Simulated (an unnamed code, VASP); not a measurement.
## Hf2NO2 (Hf2NO2 MXene, 1 layer) in two plane-wave programs

One calculation is typed for both programs; each brings its own data sets. How far apart do they land? Of the first pair: The structure shown is the start of the unnamed-code relaxation below; VASP solves that cell, so the two are compared at the walk's first step.

Program: the unnamed code. Level of theory: plane waves, with VASP 6.6.1 beside it; PBE. Results are calculated unless marked as measured.

**1. The structure**

The cell holds 5 atoms: 2 O, 2 Hf and 1 N. Cell: a = 3.217 Å, b = 3.218 Å, c = 22.025 Å, α = 90.0°, β = 90.0°, γ = 120.0°. Vacuum lies along c.

**2. The unnamed code: relaxation, PBE**

The unnamed code runs on its default PAW (the set named soft_2) files.

The two programs are compared at the cell with which this relaxation starts, whose forces are those of its first step.

input.yaml

```yaml
crystal:
  lattice:
    - [3.2175, 0.0, 0.0]
    - [-1.60875, 2.7864367367, 0.0]
    - [0.0, 0.0, 22.0246026414]
  atoms:
    - { symbol: O, position: [0.3333333333, 0.6666666667, 0.3859320478] }
    - { symbol: Hf, position: [0.6666666667, 0.3333333333, 0.4423581075] }
    - { symbol: "N", position: [0.0, 0.0, 0.5] }
    - { symbol: Hf, position: [0.3333333333, 0.6666666667, 0.5576418925] }
    - { symbol: O, position: [0.6666666667, 0.3333333333, 0.6140679522] }
kpoints:
  mp_grid: { grid: [12, 12, 1] }
hamiltonian:
  xc: pbe
scf:
  occupations: { method: fermi_dirac, width: 0.05 }
  convergence: { dr2_threshold: 1.0e-08 }
efield:
  axis: 3
  dipole_correction: true
  ramp_position: 0.97
  ramp_width: 0.04
relax:
  f_tol: 0.01
  cell: { fix: [c, alpha, beta] }
output:
  write_potential: true
  write_density: true
  volumetric_format: npy
```

The run is started by

```console
$ dft run input.yaml --threads 4 --pin off --max-ram 8192MiB --backend cpu --events-out ev --progress --plain --runs-dir out
```

Numbers of over 12 decimals in the logs are rounded to 6 here.

The program printed:

```text
Warning: relax.cell: scf.convergence.dr2_threshold = 1e-8 eV is looser than the 5e-10 eV advised for a relaxation that steers and ends on the stress (1e-10 eV for each atom of the cell: 5). What an SCF threshold leaves in a stress goes as its square root, and in the free energy as the threshold itself, and one threshold admits the most on a small cell: [figures from the program's tests cut] Set scf.convergence.dr2_threshold to 5e-10 eV or tighter. The threshold is an SCF's pass mark: one that does not reach it within its budget of iterations ends unconverged, or closes short of it on a stop that the run arms, and scf.convergence.dr2_threshold's page says what that costs each kind of run
Engine: dft, aarch64-unknown-linux-gnu
Pseudopotentials: kind: paw
Pseudopotential: O, paw, valence charge 6, recommended cutoff 420 eV (normal), O.paw
Pseudopotential: Hf, paw, valence charge 26, recommended cutoff 420 eV (normal), Hf.paw
Pseudopotential: N, paw, valence charge 5, recommended cutoff 420 eV (normal), N.paw
Functional definition: PBE
  parameter kappa = 0.804
  parameter beta = 0.066725
  exchange = pbe_x(kappa = kappa, mu = beta*pi^2/3)
  correlation = pbe_c(beta = beta)
Crystal: 5 atoms, lattice volume = 197.458 Å³
Basis set: ecut = 420 eV, 3925 PW (Γ), exchange–correlation on 48×48×300 points (8 copies of the dense FFT grid, shifted against one another)
Bands: 42, of which v1, the nominal top of the filled ones, is band 35 counted from 1 (34 counted from 0)
Symmetry: 6 space group operations
k-points: 19 of 144 (time reversal used)
Non-local potential: O, projectors of the file, l = 0: 2, l = 1: 2, l = 2: 1
Non-local potential: Hf, projectors of the file, l = 0: 3, l = 1: 2, l = 2: 2, l = 3: 3
Non-local potential: N, projectors of the file, l = 0: 2, l = 1: 2, l = 2: 1
PAW form: soft (Blöchl's): semilocal exchange-correlation on the pseudo side does not see the compensation charge
PAW one-centre angular grid: O, 110 points (default); XC on 64 Gauss nodes
PAW one-centre angular grid: Hf, 590 points (default); XC on 64 Gauss nodes
PAW one-centre angular grid: N, 110 points (default); XC on 64 Gauss nodes
Initial density: superposition of atomic densities (neutral atoms: chi_scale 0, normalization atom), corrected by the library's trained network
Initial wavefunctions: pseudopotential atomic-orbital guess
Functional: x = pbe(κ = 0.804, μ = 0.219515), c = pbe(β = 0.066725)
SCF iter   1: F=—  HF=-32968.292164 eV  |F-HF|=—  |Δ(HF+E_count)|=         —  Δρ=2.09e-3  dr2=7.32e-3  ethr=1.77e-3  p=0.000 e·Å  D=4.54e-5 V/Å  ΔV_dip=-0.00 eV  dr2_dipole=3.34e-9  V_vac-E_F(+/−)=7.00/7.00 eV  ⟨swp⟩=8.2  Hψ=3564  notcnv=0  defer=6
efield: sawtooth ramp at fractional position 0.9700 (set: `efield.ramp_position`, or a place that a band, a saddle search or an elastic batch's reference lends), width 0.0400; the density the first Hamiltonian is built on has a dipole p = 0.000 e·Å; the dipole correction subtracts the counter field D = 4.54e-5 V/Å, which shifts the + side's vacuum level by -0.00 eV against the − side's; the planar-averaged density in the ramp window peaks in size at 6.6e-6 e/Å³
preconditioner: auto → LDOS  [insulator: Δε(μ)=0.136 eV  Ē_g=17.645 eV  σ=0.050 eV  W_gap=0.55  n_scr=34 (ndim 8)  ℏωp=21.3 eV  f_vac=0.672  D(μ)=1.36/eV (n_scr^D=6)  ε∞_Penn≈2.5  β→1.0]
SCF iter   2: F=—  HF=-32968.297575 eV  |F-HF|=—  |Δ(HF+E_count)|=   5.41e-3  Δρ=1.20e-3  dr2=2.55e-3  ethr=1.06e-5  p=-0.000 e·Å  D=-2.77e-5 V/Å  ΔV_dip=0.00 eV  dr2_dipole=1.13e-9  V_vac-E_F(+/−)=6.75/6.75 eV  ⟨swp⟩=3.1  Hψ=1996  notcnv=0  defer=31
SCF iter   3: F=—  HF=-32968.297286 eV  |F-HF|=—  |Δ(HF+E_count)|=   2.89e-4  Δρ=3.15e-4  dr2=1.55e-4  ethr=3.70e-6  p=0.000 e·Å  D=5.56e-7 V/Å  ΔV_dip=-0.00 eV  dr2_dipole=3.94e-10  V_vac-E_F(+/−)=6.77/6.77 eV  ⟨swp⟩=2.4  Hψ=1563  notcnv=0  defer=31
SCF iter   4: F=—  HF=-32968.297231 eV  |F-HF|=—  |Δ(HF+E_count)|=   5.53e-5  Δρ=1.13e-4  dr2=2.17e-5  ethr=2.25e-7  p=0.000 e·Å  D=3.32e-6 V/Å  ΔV_dip=-0.00 eV  dr2_dipole=1.36e-10  V_vac-E_F(+/−)=6.76/6.76 eV  ⟨swp⟩=2.7  Hψ=1594  notcnv=0  defer=31
SCF iter   5: F=—  HF=-32968.297187 eV  |F-HF|=—  |Δ(HF+E_count)|=   4.40e-5  Δρ=2.24e-5  dr2=4.47e-7  ethr=3.15e-8  p=0.000 e·Å  D=2.03e-6 V/Å  ΔV_dip=-0.00 eV  dr2_dipole=6.35e-11  V_vac-E_F(+/−)=6.76/6.76 eV  ⟨swp⟩=2.5  Hψ=1531  notcnv=0  defer=31
SCF iter   6: F=—  HF=-32968.297074 eV  |F-HF|=—  |Δ(HF+E_count)|=   1.13e-4  Δρ=7.03e-6  dr2=6.11e-8  ethr=6.47e-10  p=0.000 e·Å  D=1.11e-6 V/Å  ΔV_dip=-0.00 eV  dr2_dipole=6.43e-12  V_vac-E_F(+/−)=6.76/6.76 eV  ⟨swp⟩=3.5  Hψ=1798  notcnv=0  defer=31
[...]
eigensolver tolerance schedule: the retry pair's looser diagonalisation over-reported the residual by 885.50 of it (diagonalisation noise at 0.16 of the residual, at the tolerance the schedule requests for it); recorded, not acted on — ethr = c·dr2/N_el stays at c = 1.0e-1
preconditioner: auto → LDOS  [metal: Δε(μ)=0.025 eV  Ē_g=17.878 eV  σ=0.050 eV  W_gap=0.12  n_scr=34 (ndim 8)  ℏωp=21.2 eV  f_vac=0.683  D(μ)=2.62/eV (n_scr^D=10)  β→1.0]
SCF iter   2: F=—  HF=-32969.258132 eV  |F-HF|=—  |Δ(HF+E_count)|=   1.80e-4  Δρ=1.39e-5  dr2=2.93e-7  ethr=5.48e-10  p=0.000 e·Å  D=7.05e-7 V/Å  ΔV_dip=-0.00 eV  dr2_dipole=4.85e-12  V_vac-E_F(+/−)=4.50/4.50 eV  ⟨swp⟩=3.5  Hψ=2192  notcnv=0
SCF iter   3: F=—  HF=-32969.258125 eV  |F-HF|=—  |Δ(HF+E_count)|=   7.33e-6  Δρ=4.42e-6  dr2=1.36e-8  ethr=4.25e-10  p=0.000 e·Å  D=7.91e-7 V/Å  ΔV_dip=-0.00 eV  dr2_dipole=4.12e-12  V_vac-E_F(+/−)=4.50/4.50 eV  ⟨swp⟩=2.3  Hψ=1480  notcnv=0
SCF iter   4: F=-32969.258132 eV  HF=-32969.258131 eV  |F-HF|=9.32e-7  |Δ(HF+E_count)|=   6.24e-6  Δρ=9.85e-7  dr2=1.28e-9  ethr=1.45e-11  p=0.000 e·Å  D=7.93e-7 V/Å  ΔV_dip=-0.00 eV  dr2_dipole=1.90e-12  V_vac-E_F(+/−)=4.50/4.50 eV  ⟨swp⟩=15.9  Hψ=7692  notcnv=0
SCF 7 converged in 4 iterations: F = -32969.258132 eV  dr2 = 1.28e-9
relax step   7: F+E_penalty+E_count = -32969.25813180 eV  Δ(F+E_penalty+E_count) = -1.963e-3 eV  max|allowed force component| = 1.928e-3 eV/Å  Δτ_max = 0.0000 Å  P = +0.011 GPa  Ω = 198.951 Å³  fix = [c, alpha, beta]  reactions: c -0.001 GPa  stress off target by 1.63e-2 GPa on what of the cell is left free  SCF on the basis re-selected at this cell (its energy is not comparable with the rows above)  (4 SCF iters)
basis re-selected at this cell: Δ(F+E_penalty+E_count) = -1.963e-3 eV, ΔP = +0.013 GPa vs the last step (what re-selecting the basis moved, of the pressure what is left beyond the Pulay correction that the steps carried, after the strain that the cell walked since its last selection, with what the two solves' SCF thresholds leave and, on support functions, any second-order correction that the steps lacked; it is no m [...]
WARN: The output density's exchange-correlation potential varies sharply where the density is thin. Do not read a vacuum level from v_tot or v_xc, or from such a field of the output density. On a cell that repeats whose density bears no net charge and no dipole along the vacuum's axis use v_es (v_loc + v_h of the components); under efield.dipole_correction with no amplitude use v_es + v_field, which holds any externa [...]
SCF converged after 4 iterations
Free energy (F): -32969.258132 eV
Harris-Foulkes:  -32969.258131 eV  (|F-HF|=9.32e-7)
Internal energy: -32969.238646 eV  (E = F + TS)
E sigma→0 (E₀):  -32969.248389 eV
Entropy (-TS):   -0.019485 eV (-3.897 meV/atom)
Fermi energy:    2.606952 eV
Dipole field:    D = -0.000001 V/Å  (p = -0.000001 e·Å, saw-weighted, corrected)
Work function:   Φ+ = 4.4954 eV   Φ− = 4.4954 eV
Levels:          The Fermi level and band energies are counted from a zero that moves with the ramp; work functions are not
--- Per-component energies (eV) ---
  E_band       = -1034.183577
  E_kinetic    = 1325.390041
  E_local      = -109942.394666  (includes V_loc(G=0)·N_el)
  E_nonlocal   = -2345.755253
  E_hartree    = 53983.992937
  E_xc         = -808.174595
  E_vxc        = -797.831001  (∫ρ·V_xc dr)
  E_paw        = -14297.598178  (= ΣΔE_a)
  E_vpaw       = 2758.424234  (= ΣTr[D̂ρ^β])
  E_aug_tail   = 0.005003  (compensation charges beyond the density's cutoff)
  E_efield     = 0.000000  (sawtooth field / dipole correction)
  E_vefield    = 0.000016  (∫n·V_field dr)
  E_ewald      = 39115.296065
  E_smearing   = -0.019485  (= −TS)
  E_closure    = -0.000000  (closes the sum)
  Σ components = -32969.258132   (vs F -32969.258132, Δ=0.00e0)
--- Forces (eV/Å), atoms counted from 1 ---
  atom   1  O      0.00000000     0.00000000    -0.00080401
  atom   2  Hf     0.00000000     0.00000000     0.00192764
  atom   3  N     -0.00000000     0.00000000    -0.00000098
  atom   4  Hf    -0.00000000    -0.00000000    -0.00191925
  atom   5  O      0.00000000    -0.00000000     0.00079720
  max |Σ_I F_I| component: 5.99e-7 eV/Å
--- Stress (GPa, compression-positive) ---
        0.016346       0.000000      -0.000000
        0.000000       0.016346       0.000000
       -0.000000       0.000000      -0.001157
  P = ⅓ Tr σ = 0.0105 GPa (0.105 kbar)
--- Band table (eV; the first three rows and the last of 19) ---
  k-point 0: bands = [... 31 lower, -1.1972, -0.7470, -0.7470, 3.2253, 3.2253, 3.3043, 4.8930, 5.0759, ... 3 higher]
  k-point 1: bands = [... 31 lower, -1.2091, -1.0254, -0.9085, 3.0490, 3.4548, 3.4904, 4.9339, 5.1317, ... 3 higher]
  k-point 2: bands = [... 31 lower, -2.0456, -1.2487, -0.8888, 2.6269, 3.8585, 3.9797, 5.1745, 5.3742, ... 3 higher]
  k-point 18: bands = [... 31 lower, -2.5249, -1.8612, -1.8612, 3.6796, 4.2474, 4.2474, 5.4667, 6.0813, ... 3 higher]
--- Relaxed structure (6 steps of the walk, 6 accepted, 1 SCFs on fresh bases) ---
  F+E_penalty+E_count = -32969.25813180 eV   max|allowed force component| = 1.928e-3 eV/Å   (the final SCF, on the basis selected at the relaxed cell)
  cell:  # Å, volume = 198.9507 Å³
    - [3.229634, 0.0, 0]
    - [-1.614817, 2.796945, 0]
    - [0, 0, 22.0246026414]
  atoms:
    - { symbol: O, position: [0.333333, 0.666667, 0.394573] }
    - { symbol: Hf, position: [0.666667, 0.333333, 0.439248] }
    - { symbol: N, position: [0, 0, 0.500000] }
    - { symbol: Hf, position: [0.333333, 0.666667, 0.560752] }
    - { symbol: O, position: [0.666667, 0.333333, 0.605427] }
```

The job ended after 23 s (4 threads of Arm Neoverse V2, shared host; peak memory 0.57 GiB).

**3. VASP: single point, PBE, start cell, pair 1**

The same cell, functional, mesh and smearing now go to VASP, with its own data sets.

Lines of VASP's logs that name or quote its potential files are left out.

INCAR

```
SYSTEM = Hf2NO2
PREC = Accurate
ENCUT = 520
EDIFF = 1E-06
NELM = 120
ISMEAR = -1
SIGMA = 0.05
LREAL = .FALSE.
ALGO = Normal
GGA = PE
NBANDS = 24
LASPH = .TRUE.
LORBIT = 11
LWAVE = .FALSE.
LCHARG = .FALSE.
ISIF = 2
LDIPOL = .TRUE.
IDIPOL = 3
DIPOL = 0.5 0.5 0.5
LVHAR = .TRUE.
GGA_COMPAT = .FALSE.
NELMDL = -8
KPAR = 2
```

POSCAR

```
Hf2NO2
1.0
    3.2175000000      0.0000000000      0.0000000000
   -1.6087500000      2.7864370000      0.0000000000
    0.0000000000      0.0000000000     22.0246030000
O Hf N
2 2 1
Direct
    0.3333332137      0.6666664274      0.3859320415
    0.6666666069      0.3333332137      0.6140679585
    0.6666666069      0.3333332137      0.4423581211
    0.3333332137      0.6666664274      0.5576418789
    0.0000000000      0.0000000000      0.4999999773
```

KPOINTS

```
Automatic mesh
0
Gamma
12 12 1
0 0 0
```

Potentials, in the order of the species: O, Hf_pv and N (PBE family, release 64).

The run is started by

```console
$ mpirun -np 2 vasp_std
```

The program printed:

```text
[banner, memory and clock lines left out]
running    2 mpi-ranks, on    1 nodes
 distrk:  each k-point on    1 cores,    2 groups
 distr:  one band on    1 cores,    1 groups

 POSCAR found type information on POSCAR O HfN
 POSCAR found :  3 types and       5 ions
 LDA part: xc-table for (Slater+PW92), standard interpolation
 POSCAR, INCAR and KPOINTS ok, starting setup
 FFT: planning ... GRIDC
 FFT: planning ... GRID_SOFT
 FFT: planning ... GRID
 WAVECAR not read
 entering main loop
       N       E                     dE             d eps       ncg     rms          rms(c)
DAV:   1     0.253411256685E+03    0.25341E+03   -0.19230E+04  1096   0.127E+03
DAV:   2    -0.296653598518E+02   -0.28308E+03   -0.27790E+03  1208   0.309E+02
DAV:   3    -0.575870508657E+02   -0.27922E+02   -0.27730E+02  1184   0.909E+01
DAV:   4    -0.581357815007E+02   -0.54873E+00   -0.54749E+00  1192   0.144E+01
DAV:   5    -0.581510475678E+02   -0.15266E-01   -0.15261E-01  1184   0.211E+00
DAV:   6    -0.581517327904E+02   -0.68522E-03   -0.68511E-03  1248   0.440E-01
DAV:   7    -0.581517578152E+02   -0.25025E-04   -0.25024E-04  1208   0.785E-02
DAV:   8    -0.581517591448E+02   -0.13296E-05   -0.13293E-05  1168   0.175E-02    0.653E+01
DAV:   9    -0.507276988844E+02    0.74241E+01   -0.50879E+01  1104   0.366E+01    0.585E+01
DAV:  10    -0.505036841824E+02    0.22401E+00   -0.99479E+00  1072   0.176E+01    0.314E+01
DAV:  11    -0.504107672107E+02    0.92917E-01   -0.61236E+00  1200   0.139E+01    0.560E+00
DAV:  12    -0.501230494352E+02    0.28772E+00   -0.19638E+00  1112   0.722E+00    0.192E+00
DAV:  13    -0.501306428415E+02   -0.75934E-02   -0.14874E-01  1176   0.213E+00    0.719E-01
DAV:  14    -0.501266551847E+02    0.39877E-02   -0.19029E-02  1176   0.828E-01    0.289E-01
[...]
DAV:  20    -0.501271545062E+02   -0.36611E-04   -0.19287E-05  1232   0.222E-02    0.110E-02
DAV:  21    -0.501271601764E+02   -0.56702E-05   -0.50438E-06   984   0.110E-02    0.331E-03
DAV:  22    -0.501271785227E+02   -0.18346E-04   -0.62806E-07   856   0.381E-03    0.175E-03
DAV:  23    -0.501271871587E+02   -0.86359E-05   -0.36400E-07   824   0.198E-03    0.213E-03
DAV:  24    -0.501271948513E+02   -0.76927E-05   -0.36958E-07   840   0.200E-03    0.554E-04
DAV:  25    -0.501271971411E+02   -0.22897E-05   -0.10791E-07   784   0.137E-03    0.806E-04
DAV:  26    -0.501271995497E+02   -0.24087E-05   -0.88317E-08   784   0.101E-03    0.269E-04
DAV:  27    -0.501271998089E+02   -0.25916E-06   -0.17012E-08   760   0.569E-04
   1 F= -.50127200E+02 E0= -.50121526E+02  d E =-.113480E-01
```

[end of part 1 of 2]

[Lines on the potential files, build, host, timing and source positions are cut from VASP's logs without a mark.]

[Logs are printed without paths, hosts, clocks, repeated set-up lines and the standing remarks that a program may print on its own settings, such as how far it seeks lower states.]

[Hosts, paths, dates, database ids (printed as entryN), source tags and the programs' standing remarks are cut or masked in the printed files.]

[VASP runs that did not converge can be left out without a line of their own.]
